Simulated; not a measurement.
# Collinear and non-collinear states of EuO, part 2 of 2

Do the moments of EuO prefer to cant? Several patterns are started on spinors.

PBEsol with U = 6 eV on Eu f (ortho-atomic projectors), PAW set soft_1 (files made for PBE).

So far. Step 2 (Starting state): The run ends ferromagnetic, with a net moment of 21 μB a cell. Only this order was typed. Step 3 (The same state on a denser mesh): The run ends ferromagnetic, with a net moment of 21 μB a cell, against 21 μB on the first mesh.

## Step 4: Start: ferro

Level of this step: DFT on spinors from a typed pattern of moment directions; PBEsol+U, PAW set soft_1; PAW set soft_1.

The parallel pattern comes first.

input.yaml reads:

```yaml
crystal:
  lattice:
    - [0.0, 2.57195, 2.57195]
    - [2.57195, 0.0, 2.57195]
    - [7.71585, 7.71585, 0.0]
  atoms:
    - { symbol: Eu, position: [0.0, 0.0, 0.0], spin: 6.75, spin_axis: [0.0, 0.0, 1.0] }
    - { symbol: Eu, position: [0.0, 0.0, 0.3333333333], spin: 6.75, spin_axis: [0.0, 0.0, 1.0] }
    - { symbol: Eu, position: [0.0, 0.0, 0.6666666667], spin: 6.75, spin_axis: [0.0, 0.0, 1.0] }
    - { symbol: O, position: [0.5, 0.5, 0.1666666667] }
    - { symbol: O, position: [0.5, 0.5, 0.5] }
    - { symbol: O, position: [0.5, 0.5, 0.8333333333] }
kpoints:
  mp_grid: { grid: [15, 15, 5] }
hamiltonian:
  xc: pbesol
  hubbard:
    projectors: ortho-atomic
    sites: [{ species: Eu, l: f, u_eff: 6.0 }]
  pseudopotentials: { kind: paw, paw: { folder: soft_1 }, xc_functional: pbe }
scf:
  occupations: { method: fermi_dirac, width: 0.05 }
  max_iter: 120
  convergence: { dr2_threshold: 1.0e-08 }
  lower_state_search: "off"
basis:
  ecutwfc: 420.0
magnetization:
  noncollinear: true
```

On the command line:

```
> dft run input.yaml --threads 2 --pin off --max-ram 5632MiB --backend cpu --events-out ev --progress --plain --runs-dir out
```

Numbers of over 12 decimals in the logs are rounded to 6 here.

What it wrote:

```text
band count auto-derived: 106, from the close of a first SCF at 84 (N_el = 69.0; filled up to band 69; 84 by the electrons, moments and atoms)
[...]
Crystal: 6 atoms, lattice volume = 102.080 Å³
Basis set: ecut = 420 eV, 1961 PW (Γ)
Bands: 84, of which v1, the nominal top of the filled ones, is band 69 counted from 1 (68 counted from 0)
Symmetry: 6 space group operations + 6 with time reversal
[...]
k-points: 304 of 1125 (time reversal used)
[...]
Starting moments: Σ|m| = 20.25 μB on 3 of 6 sites
[...]
SCF iter   1: F=—  HF=-27681.708076 eV  |F-HF|=—  |Δ(HF+E_count)|=         —  Δρ=5.59e-1  dr2=1.88e1  dr2_m=7.32e1  ethr=3.10e-3  |M|=2.10e1 ∫|m|=2.16e1 μB  |m|>n=0.0e0 m-floor=0.0e0 τ_xc=1.6e-31  β_m=1.00  ⟨swp⟩=6.4  Hψ=96267  notcnv=0  defer=352
[...]
spin=Noncollinear: Resta preconditioning applied to the charge; magnetization (m_x, m_y, m_z) channels mix plain (no charge-response kernel on spin).
SCF iter   2: F=—  HF=-27662.036459 eV  |F-HF|=—  |Δ(HF+E_count)|=    1.97e1  Δρ=6.67e-2  dr2=3.97e0  dr2_m=1.04e0  ethr=3.10e-3  |M|=2.10e1 ∫|m|=2.16e1 μB  |m|>n=5.1e-3 m-floor=0.0e0 τ_xc=1.1e-30  β_m=1.00  ⟨swp⟩=5.3  Hψ=76572  notcnv=0  defer=2495
[...]
SCF iter   9: F=—  HF=-27684.890655 eV  |F-HF|=—  |Δ(HF+E_count)|=   2.20e-1  Δρ=7.09e-3  dr2=6.83e-4  dr2_m=1.18e-2  ethr=1.60e-7  |M|=2.10e1 ∫|m|=2.16e1 μB  |m|>n=0.0e0 m-floor=0.0e0 τ_xc=2.2e-31  β_m=0.30  ⟨swp⟩=3.0  Hψ=65903  notcnv=0  defer=2354
[...]
spin-set hold released at iteration 9 (site moments contracting): the magnetisation degrees of freedom join the quasi-Newton model from the next iteration; the mixer history was flushed
SCF iter  10: F=—  HF=-27684.999020 eV  |F-HF|=—  |Δ(HF+E_count)|=   1.08e-1  Δρ=4.90e-3  dr2=3.58e-5  dr2_m=5.63e-3  ethr=1.60e-7  |M|=2.10e1 ∫|m|=2.16e1 μB  |m|>n=0.0e0 m-floor=0.0e0 τ_xc=1.6e-31  β_m=0.65  ⟨swp⟩=3.0  Hψ=62356  notcnv=0  defer=2354
[...]
SCF iter  17: F=-27685.110001 eV  HF=-27685.110001 eV  |F-HF|=3.20e-10  |Δ(HF+E_count)|=   3.00e-9  Δρ=1.35e-6  dr2=2.79e-10  dr2_m=4.26e-10  ethr=1.45e-11  |M|=2.10e1 ∫|m|=2.16e1 μB  |m|>n=0.0e0 m-floor=0.0e0 τ_xc=6.0e-32  ⟨swp⟩=21.1  Hψ=161959  notcnv=0
SCF 1, on 84 bands, converged in 17 iterations: F = -27685.110001 eV; the run's SCF on all bands comes behind
[...]
The result of the SCF on 84 bands, without forces or a stress, told ahead of the SCF on all bands, whose result is the run's:
SCF converged after 17 iterations
Stability not checked: this state was not tested for a lower state beside it, because this non-collinear magnet's GGA is evaluated by the locally collinear projection, under which the energy is not smooth in the magnetisation (locally_collinear_gga; see scf.lower_state_search)
Magnetization: |M| = 21.0000 μB,  M = (+0.0000, +0.0000, +21.0000) μB
Absolute magnetization: 21.6254 μB (∫|m|, with the PAW one-centre terms)
Moment direction: held on its axis by an average over the rotations of spin about it
  site 0: m = (+0.0000, +0.0000, +6.7525) μB, |m| = 6.7525 μB  (R = 1.06 Å)
  site 1: m = (+0.0000, +0.0000, +6.7525) μB, |m| = 6.7525 μB  (R = 1.06 Å)
  site 2: m = (+0.0000, +0.0000, +6.7525) μB, |m| = 6.7525 μB  (R = 1.06 Å)
  site 3: m = (+0.0000, +0.0000, -0.0904) μB, |m| = 0.0904 μB  (R = 1.06 Å)
  site 4: m = (+0.0000, +0.0000, -0.0904) μB, |m| = 0.0904 μB  (R = 1.06 Å)
  site 5: m = (+0.0000, +0.0000, -0.0904) μB, |m| = 0.0904 μB  (R = 1.06 Å)
Free energy (F): -27685.110001 eV
[...]
Internal energy: -27685.108930 eV  (E = F + TS)
E sigma→0 (E₀):  -27685.109466 eV
Entropy (-TS):   -0.001071 eV (-0.178 meV/atom)
Fermi energy:    12.549753 eV
[...]
--- Hubbard shell moments (per corrected site; Tr N, ν in electrons; μ in μ_B) ---
  shell 0: Tr N=6.9486  μ_S=(+0.0000, -0.0000, +6.9070)  μ_L=(-0.0000, -0.0000, -0.0000)  μ=(-0.0000, -0.0000, +6.9070)  ν=0.0000 along (+0.000, +0.000, +1.000)
[...]
--- Band table (eV; the first three rows and the last of 304) ---
  k-point 0: bands = [... 65 lower, 11.7836, 12.4598, 12.4598, 12.4598, 13.3903, 14.2247, 15.4891, 15.4891, ... 11 higher]
  k-point 1: bands = [... 65 lower, 11.9068, 12.3502, 12.4001, 12.4001, 13.6603, 14.4515, 15.4883, 15.5956, ... 11 higher]
  k-point 2: bands = [... 65 lower, 12.0703, 12.1596, 12.2506, 12.2506, 14.2971, 15.0506, 15.1319, 15.5029, ... 11 higher]
  k-point 303: bands = [... 65 lower, 11.7638, 11.8427, 11.9430, 12.0416, 13.4900, 14.0727, 14.1492, 14.7027, ... 11 higher]
Bands: 106, of which v1, the nominal top of the filled ones, is band 69 counted from 1 (68 counted from 0)
[...]
SCF iter   1: F=—  HF=-27685.109971 eV  |F-HF|=—  |Δ(HF+E_count)|=         —  Δρ=1.27e-6  dr2=5.71e-10  dr2_m=3.80e-10  ethr=5.91e-8  |M|=2.10e1 ∫|m|=2.16e1 μB  |m|>n=0.0e0 m-floor=0.0e0 τ_xc=5.9e-32  β_m=0.30  ⟨swp⟩=6.1  Hψ=273197  notcnv=0  defer=1
eigensolver tolerance schedule: the retry pair's looser diagonalisation over-reported the residual by 71424.28 of it (diagonalisation noise at an unbounded share of the residual, at the tolerance the schedule requests for it); recorded, not acted on — ethr = c·dr2/N_el stays at c = 1.0e-1
[...]
SCF iter   2: F=—  HF=-27685.110001 eV  |F-HF|=—  |Δ(HF+E_count)|=   3.00e-5  Δρ=1.02e-6  dr2=8.39e-11  dr2_m=2.44e-10  ethr=1.00e-12  |M|=2.10e1 ∫|m|=2.16e1 μB  |m|>n=0.0e0 m-floor=0.0e0 τ_xc=5.9e-32  β_m=0.50  ⟨swp⟩=15.7  Hψ=173037  notcnv=0
SCF iter   3: F=-27685.110001 eV  HF=-27685.110001 eV  |F-HF|=1.09e-11  |Δ(HF+E_count)|=  2.36e-10  Δρ=6.80e-7  dr2=1.41e-10  dr2_m=1.08e-10  ethr=1.00e-12  |M|=2.10e1 ∫|m|=2.16e1 μB  |m|>n=0.0e0 m-floor=0.0e0 τ_xc=6.0e-32  ⟨swp⟩=1.2  Hψ=68505  notcnv=0
the search or the solves at the SCF's close seem to have found levels that the self-consistency loop had missed (the run counts 4). By its estimate they hold under 1e-12 electrons; where the run keeps them, the occupations were computed again with them
SCF 2 converged in 3 iterations: F = -27685.110001 eV  dr2 = 1.41e-10
SCF converged after 20 iterations (17 of them on 84 bands)
[...]
Magnetization: |M| = 21.0000 μB,  M = (+0.0000, +0.0000, +21.0000) μB
Absolute magnetization: 21.6254 μB (∫|m|, with the PAW one-centre terms)
Moment direction: held on its axis by an average over the rotations of spin about it
  site 0: m = (+0.0000, +0.0000, +6.7525) μB, |m| = 6.7525 μB  (R = 1.06 Å)
  site 1: m = (+0.0000, +0.0000, +6.7525) μB, |m| = 6.7525 μB  (R = 1.06 Å)
  site 2: m = (+0.0000, +0.0000, +6.7525) μB, |m| = 6.7525 μB  (R = 1.06 Å)
  site 3: m = (+0.0000, +0.0000, -0.0904) μB, |m| = 0.0904 μB  (R = 1.06 Å)
  site 4: m = (+0.0000, +0.0000, -0.0904) μB, |m| = 0.0904 μB  (R = 1.06 Å)
  site 5: m = (+0.0000, +0.0000, -0.0904) μB, |m| = 0.0904 μB  (R = 1.06 Å)
Free energy (F): -27685.110001 eV
[...]
Internal energy: -27685.108930 eV  (E = F + TS)
E sigma→0 (E₀):  -27685.109466 eV
Entropy (-TS):   -0.001071 eV (-0.178 meV/atom)
Fermi energy:    12.549756 eV
[...]
--- Hubbard shell moments (per corrected site; Tr N, ν in electrons; μ in μ_B) ---
[...]
--- Band table (eV; the first three rows and the last of 304) ---
  k-point 0: bands = [... 65 lower, 11.7836, 12.4598, 12.4598, 12.4598, 13.3903, 14.2247, 15.4891, 15.4891, ... 33 higher]
  k-point 1: bands = [... 65 lower, 11.9068, 12.3502, 12.4001, 12.4001, 13.6603, 14.4515, 15.4883, 15.5956, ... 33 higher]
  k-point 2: bands = [... 65 lower, 12.0703, 12.1596, 12.2506, 12.2506, 14.2971, 15.0506, 15.1319, 15.5029, ... 33 higher]
  k-point 303: bands = [... 65 lower, 11.7638, 11.8427, 11.9430, 12.0416, 13.4900, 14.0727, 14.1492, 14.7027, ... 33 higher]
Occupation matrices written to <dir>
```

Elapsed: 14 min, on 2 threads of Arm Neoverse V2, shared host; peak memory 4.9 GiB; 28 min of CPU time.

It ends ferromagnetic; the largest site carries 6.75 μB.

Spin moment in the atom's sphere by atom:

```
atom  x (μB)  y (μB)  z (μB)  size
 Eu1    0.00    0.00    6.75  6.75
 Eu2    0.00    0.00    6.75  6.75
 Eu3    0.00    0.00    6.75  6.75
  O4    0.00    0.00   -0.09  0.09
  O5    0.00    0.00   -0.09  0.09
  O6    0.00    0.00   -0.09  0.09
```

## Step 5: Start: 120 degrees in the xy plane

A symmetric pattern; a run keeps it where it is stationary.

input.yaml, the sections that differ from step 4:

```yaml
crystal:
  lattice:
    - [0.0, 2.57195, 2.57195]
    - [2.57195, 0.0, 2.57195]
    - [7.71585, 7.71585, 0.0]
  atoms:
    - { symbol: Eu, position: [0.0, 0.0, 0.0], spin: 6.75, spin_axis: [1.0, 0.0, 0.0] }
    - { symbol: Eu, position: [0.0, 0.0, 0.3333333333], spin: 6.75, spin_axis: [-0.5, 0.866025, 0.0] }
    - { symbol: Eu, position: [0.0, 0.0, 0.6666666667], spin: 6.75, spin_axis: [-0.5, -0.866025, 0.0] }
    - { symbol: O, position: [0.5, 0.5, 0.1666666667] }
    - { symbol: O, position: [0.5, 0.5, 0.5] }
    - { symbol: O, position: [0.5, 0.5, 0.8333333333] }
output:
  write_density: true
  write_potential: true
  elf: true
  volumetric_format: npy
# kpoints, hamiltonian, scf, basis, magnetization: as in step 4
```

On the command line:

```
> dft run input.yaml --threads 4 --pin off --max-ram 11264MiB --backend cpu --events-out ev --progress --plain --runs-dir out
```

What it wrote:

```text
band count auto-derived: 106, from the close of a first SCF at 84 (N_el = 69.0; filled up to band 69; 84 by the electrons, moments and atoms)
Engine: dft, aarch64-unknown-linux-gnu
Pseudopotentials: kind: paw
Pseudopotential: Eu, paw, valence charge 17, recommended cutoff 420 eV (normal), soft_1/Eu.paw
Pseudopotential: O, paw, valence charge 6, recommended cutoff 420 eV (normal), soft_1/O.paw
[...]
iter 12 met the thresholds in force, and the SCF goes on: an eigenvalue changes by 39.79 meV, over its tolerance of 3.16 meV (output.eigenvalues, Limitations)
SCF iter  12: F=-27685.053574 eV  HF=-27685.053574 eV  |F-HF|=2.87e-9  |Δ(HF+E_count)|=   1.55e-9  Δρ=2.21e-6  dr2=1.92e-9  dr2_m=1.23e-9  ethr=1.83e-12 (applied; sched 1.00e-12)  |M|=3.02e-2 ∫|m|=2.13e1 μB  |m|>n=0.0e0 m-floor=0.0e0 τ_xc=1.2e-2 mc-row=0.0e0  ⟨swp⟩=5.1  Hψ=320145  notcnv=3
Mixer restart at iter 12: flushing history
[key lines of the parts left out:]
SCF converged after 16 iterations
Magnetization: |M| = 0.0300 μB,  M = (+0.0299, +0.0004, +0.0011) μB
Free energy (F): -27685.053574 eV
Fermi energy:    12.629721 eV
```

The job ended after 43 min (4 threads; peak memory 11 GiB).

The run was cut off at the time left to it in the session, and no result is taken from it.

## Step 6: Start: collinear ++-

input.yaml, the sections that differ from step 5:

```yaml
crystal:
  lattice:
    - [0.0, 2.57195, 2.57195]
    - [2.57195, 0.0, 2.57195]
    - [7.71585, 7.71585, 0.0]
  atoms:
    - { symbol: Eu, position: [0.0, 0.0, 0.0], spin: 6.75, spin_axis: [0.0, 0.0, 1.0] }
    - { symbol: Eu, position: [0.0, 0.0, 0.3333333333], spin: 6.75, spin_axis: [0.0, 0.0, 1.0] }
    - { symbol: Eu, position: [0.0, 0.0, 0.6666666667], spin: 6.75, spin_axis: [0.0, 0.0, -1.0] }
    - { symbol: O, position: [0.5, 0.5, 0.1666666667] }
    - { symbol: O, position: [0.5, 0.5, 0.5] }
    - { symbol: O, position: [0.5, 0.5, 0.8333333333] }
# kpoints, hamiltonian, scf, basis, magnetization: as in step 5
# output: removed
```

What it wrote:

```text
[...]
Crystal: 6 atoms, lattice volume = 102.080 Å³
Basis set: ecut = 420 eV, 1961 PW (Γ)
Bands: 84, of which v1, the nominal top of the filled ones, is band 69 counted from 1 (68 counted from 0)
Symmetry: 2 space group operations + 2 with time reversal
[...]
k-points: 304 of 1125 (time reversal used)
[...]
Starting moments: Σ|m| = 20.25 μB on 3 of 6 sites
[...]
k-point 1: bands = [... 65 lower, 12.0976, 12.2006, 12.2613, 12.2613, 13.8960, 14.1590, 15.5350, 15.6278, ... 33 higher]
  k-point 2: bands = [... 65 lower, 12.0835, 12.1322, 12.2107, 12.2107, 14.5029, 14.7502, 15.3709, 15.4799, ... 33 higher]
  k-point 303: bands = [... 65 lower, 11.8406, 11.8841, 11.9523, 12.0128, 13.5400, 13.7140, 14.3849, 14.5967, ... 33 higher]
Occupation matrices written to <dir>
[key lines of the parts left out:]
SCF converged after 20 iterations (17 of them on 84 bands)
Magnetization: |M| = 7.0000 μB,  M = (+0.0000, +0.0000, +7.0000) μB
Free energy (F): -27685.059651 eV
Fermi energy:    12.591648 eV
```

Wall time 7.2 min (4 threads); peak memory 5.3 GiB; 29 min of CPU time.

It ends ferrimagnetic; the largest site carries 6.75 μB.

Spin moment in the atom's sphere by atom:

```
atom  x (μB)  y (μB)  z (μB)  size
 Eu1    0.00    0.00    6.75  6.75
 Eu2    0.00    0.00    6.75  6.75
 Eu3    0.00    0.00   -6.74  6.74
  O4    0.00    0.00   -0.09  0.09
  O5    0.00    0.00    0.00  0.00
  O6    0.00    0.00    0.00  0.00
```

## Step 7: Start: umbrella

input.yaml, the sections that differ from step 6:

```yaml
crystal:
  lattice:
    - [0.0, 2.57195, 2.57195]
    - [2.57195, 0.0, 2.57195]
    - [7.71585, 7.71585, 0.0]
  atoms:
    - { symbol: Eu, position: [0.0, 0.0, 0.0], spin: 6.75, spin_axis: [0.894427, 0.0, 0.447214] }
    - { symbol: Eu, position: [0.0, 0.0, 0.3333333333], spin: 6.75, spin_axis: [-0.447214, 0.774597, 0.447214] }
    - { symbol: Eu, position: [0.0, 0.0, 0.6666666667], spin: 6.75, spin_axis: [-0.447214, -0.774597, 0.447214] }
    - { symbol: O, position: [0.5, 0.5, 0.1666666667] }
    - { symbol: O, position: [0.5, 0.5, 0.5] }
    - { symbol: O, position: [0.5, 0.5, 0.8333333333] }
# kpoints, hamiltonian, scf, basis, magnetization: as in step 6
```

What it wrote:

```text
band count auto-derived: 106, from the close of a first SCF at 84 (N_el = 69.0; filled up to band 69; 84 by the electrons, moments and atoms)
Engine: dft, aarch64-unknown-linux-gnu
Pseudopotentials: kind: paw
Pseudopotential: Eu, paw, valence charge 17, recommended cutoff 420 eV (normal), soft_1/Eu.paw
Pseudopotential: O, paw, valence charge 6, recommended cutoff 420 eV (normal), soft_1/O.paw
Functional definition: PBEsol
  exchange = pbesol_x
  correlation = pbesol_c
Crystal: 6 atoms, lattice volume = 102.080 Å³
Basis set: ecut = 420 eV, 1961 PW (Γ)
[...]
SCF iter  23: F=—  HF=-27685.066999 eV  |F-HF|=—  |Δ(HF+E_count)|=   1.55e-3  Δρ=3.78e-4  dr2=2.41e-6  dr2_m=3.73e-5  ethr=6.22e-10  |M|=1.02e1 ∫|m|=2.14e1 μB  |m|>n=0.0e0 m-floor=0.0e0 τ_xc=1.5e-2 mc-row=0.0e0  β_m=0.37  ⟨swp⟩=7.9  Hψ=480129  notcnv=0  defer=9252
SCF iter  24: F=—  HF=-27685.069239 eV  |F-HF|=—  |Δ(HF+E_count)|=   2.24e-3  Δρ=1.43e-3  dr2=1.79e-5  dr2_m=1.14e-3  ethr=6.22e-10  |M|=1.11e1 ∫|m|=2.14e1 μB  |m|>n=0.0e0 m-floor=0.0e0 τ_xc=1.5e-2 mc-row=0.0e0  β_m=0.35  ⟨swp⟩=8.0  Hψ=506698  notcnv=0  defer=9257  recentre
```

The job ended after 25 min (4 threads; peak memory 11 GiB).

The run was cut off at the time left to it in the session, and no result is taken from it.

## Step 8: Side runs that gave no result

| changed | outcome |
| --- | --- |
| none (memory cap of the command) | refused or stopped by the program |

[Logs and program files are shortened in this print: banners, set-up blocks, solver, clock and traceback lines can be left out without a mark of their own.]

[Logs are printed without paths, hosts, clocks, repeated set-up lines and the standing remarks that a program may print on its own settings, such as how far it seeks lower states.]

[Hosts, paths, dates, database ids (printed as entryN), source tags and the programs' standing remarks are cut or masked in the printed files.]
